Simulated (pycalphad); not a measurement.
An equivalent pycalphad script:

```python
from pycalphad import Database, equilibrium, calculate, variables as v
import numpy as np
db = Database('COST507.tdb')
comps = ['CU', 'CR', 'VA']
phases = ['BCC_A2', 'FCC_A1', 'LIQUID']
eq = equilibrium(db, comps, phases, {v.X('CR'): 0.0111, v.T: np.arange(2250, 499, -75), v.P: 101325, v.N: 1}, output=['HM', 'SM'])
```

CALPHAD calculation (pycalphad, COST 507 light-alloy database (1999)), 1 atm. The database dates from 1999; later assessments differ in places, in temperatures and in the compounds included. Amounts are mole fractions of atoms. Kinetics are ignored, which matters at the lower temperatures.

Results at three of the temperatures:

```
T = 2175.00 K, P = 101325 Pa, N = 1 mol of atoms
G = -146798 J/mol, H = 68933 J/mol, S = 99.19 J/(mol K)  (SER reference)
chemical potentials (J/mol): Cu -146547, Cr -169160
phase             fraction      x(Cu)      x(Cr)
LIQUID              1.0000     0.9889     0.0111
```

```
T = 900.00 K, P = 101325 Pa, N = 1 mol of atoms
G = -39857 J/mol, H = 16024 J/mol, S = 62.09 J/(mol K)  (SER reference)
chemical potentials (J/mol): Cu -39954, Cr -31248
phase             fraction      x(Cu)      x(Cr)
FCC_A1              0.9890     0.9999    0.00011
BCC_A2              0.0110   1.68e-12     1.0000
```

```
T = 825.00 K, P = 101325 Pa, N = 1 mol of atoms
G = -35291 J/mol, H = 13917 J/mol, S = 59.65 J/(mol K)  (SER reference)
chemical potentials (J/mol): Cu -35380, Cr -27383
phase             fraction      x(Cu)      x(Cr)
FCC_A1              0.9889     1.0000   3.46e-05
BCC_A2              0.0111   1.41e-13     1.0000
```

Changes of the phase set, refined by bisection:

| T (K) | phases above | phases below |
|---|---|---|
| 1351.7 | LIQUID | FCC_A1 + LIQUID |
| 1345 ± 5 | FCC_A1 + LIQUID | BCC_A2 + FCC_A1 |

FCC_A1 is fcc; BCC_A2 is bcc.
